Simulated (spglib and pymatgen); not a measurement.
**SrAl$_{9}$Ni$_{2}$ in P6/mmm**

```cif
data_Al9Ni2Sr
_chemical_formula_sum 'Sr1 Al9 Ni2'
_space_group_name_H-M_alt 'P6/mmm'
_space_group_IT_number 191
_space_group_name_Hall '-P 6 2'
_cell_length_a 7.96409
_cell_length_b 7.96409
_cell_length_c 3.95510
_cell_angle_alpha 90.000
_cell_angle_beta 90.000
_cell_angle_gamma 120.000
loop_
_atom_site_label
_atom_site_type_symbol
_atom_site_symmetry_multiplicity
_atom_site_Wyckoff_symbol
_atom_site_fract_x
_atom_site_fract_y
_atom_site_fract_z
_atom_site_occupancy
Sr1 Sr 1 a 0.00000 0.00000 0.00000 1
Al1 Al 3 f 0.00000 0.50000 0.00000 1
Al2 Al 6 m 0.21283 0.42565 0.50000 1
Ni1 Ni 2 c 0.33333 0.66667 0.00000 1
```

Q: Do the factor-group analysis of the Γ-point phonons.

A: Point group 6/mmm, 12 atoms in the primitive cell, 36 modes. Γ = A1g + A2g + 2B1g + E1g + 3E2g + 4A2u + 2B1u + 2B2u + 6E1u + 2E2u. Acoustic: A2u + E1u. IR active: 3A2u + 5E1u. Raman active: A1g + E1g + 3E2g. Silent: A2g + 2B1g + 2B1u + 2B2u + 2E2u. (Labels as in phonopy's character tables, standard setting.)

The structure is the DFT-relaxed one (GGA, GGA+U or r2SCAN) of Materials Project entry mp-1103130. Analysis: spglib and pymatgen, 0.01 Å.
